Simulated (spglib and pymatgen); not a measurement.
# TmMnO3 structure problem

Data:

```xyz
20
Lattice="5.8124 0.0000 0.0000 0.0000 7.4539 0.0000 0.0000 0.0000 5.2708" Properties=species:S:1:pos:R:3 pbc="T T T"
Tm     2.4198     5.5904     2.5296
Tm     3.3927     1.8635     2.7412
Tm     0.4864     1.8635     5.1650
Tm     5.3260     5.5904     0.1058
Mn     0.0000     3.7269     2.6354
Mn     2.9062     3.7269     0.0000
Mn     2.9062     0.0000     0.0000
Mn     0.0000     0.0000     2.6354
O      1.9005     3.2797     3.6771
O      3.9119     4.1742     1.5937
O      1.0057     4.1742     1.0417
O      4.8067     3.2797     4.2291
O      4.8067     0.4472     4.2291
O      1.0057     7.0066     1.0417
O      3.9119     7.0066     1.5937
O      1.9005     0.4472     3.6771
O      3.1780     5.5904     4.6052
O      2.6344     1.8635     0.6655
O      5.5406     1.8635     1.9699
O      0.2718     5.5904     3.3009
```

Q: Determine the space group and list the independent atoms.

A: Orthorhombic, point group mmm, Pearson symbol oP20; the primitive cell holds 20 atoms. Sites, in one of the equivalent choices of origin:

Space group Pnma (No. 62); a = 5.812 Å, b = 7.454 Å, c = 5.271 Å, α = 90.00°, β = 90.00°, γ = 90.00°

```json
[
 {"atom": "Tm", "site": "4c", "symmetry": ".m.", "x": "0.0837", "y": "0.2500", "z": "0.9799"},
 {"atom": "Mn", "site": "4b", "symmetry": "-1", "x": "0.0000", "y": "0.0000", "z": "0.5000"},
 {"atom": "O", "site": "8d", "symmetry": "1", "x": "0.1730", "y": "0.5600", "z": "0.1976"},
 {"atom": "O", "site": "4c", "symmetry": ".m.", "x": "0.4532", "y": "0.2500", "z": "0.1263"}
]
```

Structure: Materials Project mp-554270, relaxed with DFT. Analysis: spglib and pymatgen, 0.01 Å.
